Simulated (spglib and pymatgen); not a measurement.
Simulated powder pattern, Cu Kα, λ = 1.54184 Å (kinematic, ideal powder, no thermal factors, no anomalous dispersion; the 14 strongest lines at most, above 1 %, up to 2θ = 90°):

```json
[
 {"2θ (°)": "23.00", "I/Imax (%)": "13"},
 {"2θ (°)": "26.07", "I/Imax (%)": "22"},
 {"2θ (°)": "29.34", "I/Imax (%)": "100"},
 {"2θ (°)": "40.03", "I/Imax (%)": "38"},
 {"2θ (°)": "43.85", "I/Imax (%)": "36"},
 {"2θ (°)": "46.67", "I/Imax (%)": "8.9"},
 {"2θ (°)": "47.00", "I/Imax (%)": "6.3"},
 {"2θ (°)": "50.08", "I/Imax (%)": "10"},
 {"2θ (°)": "53.63", "I/Imax (%)": "19"},
 {"2θ (°)": "60.86", "I/Imax (%)": "11"},
 {"2θ (°)": "66.22", "I/Imax (%)": "14"},
 {"2θ (°)": "71.69", "I/Imax (%)": "16"},
 {"2θ (°)": "77.98", "I/Imax (%)": "11"},
 {"2θ (°)": "80.58", "I/Imax (%)": "6.2"}
]
```

**Question.** Pick the candidate that matches the pattern.
A) TlBiSe2, R-3m, hexagonal axes (No. 166), a = b = 4.2823 Å, c = 22.7549 Å, α = β = 90.00°, γ = 120.00°
B) ErTlPd, P-62m (No. 189), a = b = 7.7546 Å, c = 3.7372 Å, α = β = 90.00°, γ = 120.00°
C) ErTlSe2, R-3m, hexagonal axes (No. 166), a = b = 4.1297 Å, c = 23.2009 Å, α = β = 90.00°, γ = 120.00°
D) TlPt2Se3, P-3m1 (No. 164), a = b = 7.4657 Å, c = 6.0161 Å, α = β = 90.00°, γ = 120.00°

**Answer.** C, ErTlSe2, R-3m, hexagonal axes (No. 166), a = b = 4.1297 Å, c = 23.2009 Å, α = β = 90.00°, γ = 120.00°

Other candidates: ErTlPd, DFT-relaxed, Materials Project mp-30609; TlBiSe2, DFT-relaxed, Materials Project mp-29662; TlPt2Se3, DFT-relaxed, Materials Project mp-541487.

Structure: Materials Project mp-570117, relaxed with DFT. Worked out with spglib and pymatgen to 0.01 Å.
